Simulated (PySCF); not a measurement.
Gas-phase reaction: 4 C₂F₅ + 2 C₃H₈ → 5 CH₂FCF₃ + 2 C₂H₃ (vinyl)

Method: PySCF energies plus ideal-gas RRHO corrections (1 bar). † marks an energy on the PBE0/def2-TZVP geometry and frequencies; other levels use their own. Open shells (unrestricted): C₂F₅ (multiplicity 2), C₂H₃ (vinyl) (multiplicity 2); the rest are closed-shell singlets. B3LYP is the form with VWN-RPA correlation. C₂F₅: computed as isolated molecules; such fragments, hydroxides, amides, oligomers or adducts are transient or little studied in the gas. The harmonic model lacks anharmonicity and excited electronic states, which grow with temperature; levels with a mode under 35 cm⁻¹ are left out. Internal rotation in C₂F₅, C₃H₈, CH₂FCF₃ is treated as a harmonic vibration of one conformer, which makes the entropy rough.

ΔH° and ΔS° at 298 K: B3LYP/def2-TZVP† -122 kJ, 149 J/K; BLYP/def2-TZVP† -125 kJ, 149 J/K; PBE/def2-SVP -19 kJ, 146 J/K; PBE/def2-TZVP† -68 kJ, 149 J/K; PBE0/def2-QZVP† -74 kJ, 149 J/K.

Problem. With the heat capacities included, give log10 K (1 bar) at 500, 600, 800, 1000, 1400 K from B3LYP/def2-TZVP†, BLYP/def2-TZVP†, PBE/def2-SVP, PBE/def2-TZVP†, PBE0/def2-QZVP†.

Solution. 
```csv
T (K),B3LYP/def2-TZVP†,BLYP/def2-TZVP†,PBE/def2-SVP,PBE/def2-TZVP†,PBE0/def2-QZVP†
500,20.5,20.8,9.6,14.9,15.5
600,18.4,18.6,9.2,13.6,14.2
800,15.6,15.8,8.7,12.1,12.5
1000,14.0,14.1,8.4,11.1,11.5
1400,12.0,12.1,8.0,10.0,10.2
```
